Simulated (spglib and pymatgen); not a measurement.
Space group I-42m (No. 121); a = b = 6.4695 Å, c = 12.7576 Å, α = β = γ = 90.00°

```
atom  site  symmetry       x       y       z
----  ----  --------  ------  ------  ------
Ag      4d      -4..  0.0000  0.5000  0.2500
Hg      2b      -42m  0.0000  0.0000  0.5000
I       8i       ..m  0.2634  0.2634  0.3811
```

All Hg atoms are moved by 0.15 Å along [111], the rest is kept.

Q: Give the symmetry of the changed crystal and its independent sites.

A: Monoclinic, point group m (order 2, from 8), Pearson symbol mS14. Geometry alone; nothing is said of energy. Sites in one of the equivalent settings:

Space group Cm (No. 8); a = b = 9.149 Å, c = 7.850 Å, α = γ = 90.00°, β = 125.65°

| atom | site | symmetry | x | y | z |
|---|---|---|---|---|---|
| Ag | 4b | 1 | 0.5000 | 0.2500 | 0.5000 |
| Hg | 2a | m | 0.0000 | 0.5000 | 0.9809 |
| I | 4b | 1 | 0.3811 | 0.2634 | 0.7622 |
| I | 2a | m | 0.3554 | 0.0000 | 0.2378 |
| I | 2a | m | 0.3823 | 0.5000 | 0.2378 |

Structure: Materials Project mp-1229122, relaxed with DFT. By spglib and pymatgen, symprec 0.01 Å.
